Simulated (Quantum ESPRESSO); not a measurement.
# Electric field gradients in NaNbSO2 (changed cell)

```xyz
5
Lattice="3.9391 0.0000 0.0000 0.0000 3.9391 0.0000 0.0000 0.0000 5.0204" Properties=species:S:1:pos:R:3 pbc="T T T"
Na     0.0000     0.0000     0.0000
Nb     1.9696     1.9696     2.5102
S      1.9696     1.9696     0.0000
O      0.0000     1.9696     2.5102
O      1.9696     0.0000     2.5102
```
The cell was made here from a computed Materials Project entry: one of 3 O replaced by S, cell and atoms relaxed (PBE without dispersion, pw.x of a modified build of Quantum ESPRESSO, symmetry kept). The parent is NaNbO3 in Pm-3m; whether this form has been observed was not checked. The swapped cell is a model, not a known phase. Stability against distortions was not tested. The run has no spin polarisation.

Principal values are ordered |Vxx| ≤ |Vyy| ≤ |Vzz|, η = (Vxx − Vyy)/Vzz, and C_Q = eQVzz/h is given by its size. Cores are frozen. Against all-electron runs on small test molecules, this scheme's |Vzz| missed by −3 % on S, −2 to +6 % on O. Na, Nb had no test against all-electron runs.

Quadrupole moments taken as inputs (sizes, barn, from the tables of PySCF and pymatgen): ²³Na 0.104, ⁹³Nb 0.32, ³³S 0.0678, ¹⁷O 0.0256.

Problem. What do the calculations give at each independent site (field gradients by the PAW reconstruction of the field gradient on a scalar-relativistic PBE ground state (Quantum ESPRESSO, JTH datasets), 30 Ha, k-mesh 6×6×6 through Γ)?

Solution. 
| site | site symmetry | Vzz (a.u.) | η_Q | ∣C_Q∣ (MHz) |
|---|---|---|---|---|
| Na (atom 1) | 4/mmm | 0.145 | 0.00 | 3.54 (²³Na) |
| Nb (atom 2) | 4/mmm | 2.442 | 0.00 | 184 (⁹³Nb) |
| S (atom 3) | 4/mmm | 0.615 | 0.00 | 9.80 (³³S) |
| O (atoms 4, 5) | mmm | 0.326 | 0.81 | 1.96 (¹⁷O) |
